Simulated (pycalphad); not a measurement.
CALPHAD calculation (pycalphad, COST 507 light-alloy database (1999)), 1 atm. The data set is of 1999 and partly superseded. Diffusion is slow at the low end, where real alloys seldom reach equilibrium.

Problem. How does the equilibrium phase assembly of Al-0.4976Mg-2.462Cu (wt.%) change on cooling from 1100 K to 350 K?

Solution. 
```tsv
T (K)	phases above	phases below
924.6	liquid	fcc + liquid
864.8	fcc + liquid	fcc
718.2	fcc	ALCU_THETA + fcc
564.1	ALCU_THETA + fcc	ALCU_THETA + fcc + SPHASE
```
Changes were sought between steps of 25 K, so a narrower field can be missed.

Database names, with the compositions (at.%) that they take in these runs: ALCU_THETA: Al 67 Cu 33; SPHASE: Al 50 Mg 25 Cu 25.
